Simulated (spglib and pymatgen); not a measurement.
# LiNdGe$_{2}$: one structure

The cell below is in an arbitrary setting: basis, origin, orientation and order of atoms are not standard.

```
LiNdGe2
1.0
    1.82504     4.48651    12.93270
   -2.95080     2.50939     0.74949
   -6.62275    -6.06323    -5.77376
Ge Li Nd
8 4 4
Direct
  0.81110   0.44975   0.48889
  0.99866   0.76219   0.17645
  0.93251   0.82834   0.72532
  0.87725   0.38360   0.17006
  0.43251   0.32834   0.86144
  0.31110   0.94975   0.85505
  0.49866   0.26219   0.54261
  0.37725   0.88360   0.30618
  0.16393   0.59692   0.13482
  0.14583   0.11502   0.89668
  0.66393   0.09692   0.91478
  0.64583   0.61502   0.11672
  0.51510   0.24575   0.24083
  0.79466   0.46619   0.79067
  0.01510   0.74575   0.51111
  0.29466   0.96619   0.52039
```

Question: What is the symmetry of this crystal? Give space group, standard cell and sites.

Answer: Orthorhombic, point group mmm, Pearson symbol oP16; the primitive cell holds 16 atoms. Sites, in one of the equivalent choices of origin:

Space group Pnma (No. 62); a = 7.822 Å, b = 3.945 Å, c = 10.675 Å, α = β = γ = 90.00°

```json
[
 {"atom": "Li", "site": "4c", "symmetry": ".m.", "x": "0.0091", "y": "0.7500", "z": "0.1100"},
 {"atom": "Nd", "site": "4c", "symmetry": ".m.", "x": "0.1398", "y": "0.2500", "z": "0.3649"},
 {"atom": "Ge", "site": "4c", "symmetry": ".m.", "x": "0.2224", "y": "0.2500", "z": "0.0681"},
 {"atom": "Ge", "site": "4c", "symmetry": ".m.", "x": "0.1562", "y": "0.2500", "z": "0.6831"}
]
```

The structure is the DFT-relaxed one (GGA, GGA+U or r2SCAN) of Materials Project entry mp-1188849. (spglib and pymatgen; tolerance 0.01 Å.)
